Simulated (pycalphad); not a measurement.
Source of the numbers: pycalphad with the COST 507 light-alloy database (1999); pressure 1 atm. These are 1990s assessments: newer ones move some temperatures and phases.

## Al-4.011Sn-1.581Zn (wt.%): equilibrium cooling sequence

| T (K) | phases above | phases below |
|---|---|---|
| 924.9 | liquid | fcc + liquid |
| 497.6 | fcc + liquid | bct (Sn) + fcc + liquid |
| 497.5 | bct (Sn) + fcc + liquid | bct (Sn) + fcc |

Changes were sought between steps of 25 K, so a narrower field can be missed.
